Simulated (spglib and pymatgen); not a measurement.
```cif
data_Ge6O18Zn6
_chemical_formula_sum 'Zn6 Ge6 O18'
_space_group_name_H-M_alt 'R-3 :H'
_space_group_IT_number 148
_space_group_name_Hall '-R 3'
_cell_length_a 5.04538
_cell_length_b 5.04538
_cell_length_c 14.08260
_cell_angle_alpha 90.000
_cell_angle_beta 90.000
_cell_angle_gamma 120.000
loop_
_atom_site_label
_atom_site_type_symbol
_atom_site_symmetry_multiplicity
_atom_site_Wyckoff_symbol
_atom_site_fract_x
_atom_site_fract_y
_atom_site_fract_z
_atom_site_occupancy
Zn1 Zn 6 c 0.00000 0.00000 0.36837 1
Ge1 Ge 6 c 0.00000 0.00000 0.15635 1
O1 O 18 f 0.31802 0.02873 0.24291 1
```

### Question
With the formal charges Zn +2, Ge +4, O -2, give the electrostatic site potentials and the Ewald energy per formula unit.

### Answer
Ewald energy -189.50 eV per ZnGeO3 (-18284 kJ/mol). Potentials: Zn (6c) -25.11 V, Ge (6c) -43.73 V, O (18f) 25.64 V (zero of potential: the cell average). This is the point-charge term alone, without repulsion, polarisation or covalency.

Coordinates from mp-8285 of the Materials Project (computed, not measured). Worked out with spglib and pymatgen to 0.01 Å.
